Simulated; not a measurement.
C2H3O2, charge +1, singlet, geometry from GFN2-xTB. Base run: CAM-B3LYP/6-311G** in the program.

The program was given this input:
Input for the program:
```yaml
crystal:
  periodic: [false, false, false]
  atoms:
    - {symbol: C, position_ang: [-0.04396386, 0.69544035, 0.00935354]}
    - {symbol: C, position_ang: [-0.06464198, -0.82995851, -0.02787455]}
    - {symbol: O, position_ang: [0.95492356, 1.40616129, 0.09362745]}
    - {symbol: H, position_ang: [-1.02152515, 1.20407087, -0.04387263]}
    - {symbol: O, position_ang: [-1.09460501, -1.41727701, -0.09392788]}
    - {symbol: H, position_ang: [0.92972043, -1.30803517, 0.01232143]}
    - {symbol: H, position_ang: [1.86089146, 0.99999905, 0.14508080]}
basis:
  gaussian:
    orbitals: 6-311G__.json
hamiltonian:
  xc: cam_b3lyp
total_charge: 1
```
The basis file holds 6-311G** in the JSON format of the Basis Set Exchange.

Each row names what was changed in the base input (with any setting that the change needs).

```json
[
 {"change": "base", "ΔE vs base (kcal/mol)": "0.000"},
 {"change": "fitting.mean_field = def2-universal-JKFIT", "ΔE vs base (kcal/mol)": "-0.032"},
 {"change": "final_grid = 4, 8, 17", "ΔE vs base (kcal/mol)": "-0.001"},
 {"change": "final_grid = 14, 28, 59", "ΔE vs base (kcal/mol)": "0.000"},
 {"change": "lower_state_search = off", "ΔE vs base (kcal/mol)": "0.000"},
 {"change": "fitting.mean_field = cc-pVTZ-JKFIT", "ΔE vs base (kcal/mol)": "-0.007"},
 {"change": "final_grid = 6, 12, 29", "ΔE vs base (kcal/mol)": "0.000"},
 {"change": "accuracy = high", "ΔE vs base (kcal/mol)": "0.001"},
 {"change": "point_charge = charge:0.5 position_ang:-0.8829, 3.8802, 3.1272", "ΔE vs base (kcal/mol)": "33.77"},
 {"change": "nuclear_model = gaussian", "ΔE vs base (kcal/mol)": "0.020"},
 {"change": "final_grid = 10, 20, 41", "ΔE vs base (kcal/mol)": "0.000"}
]
```
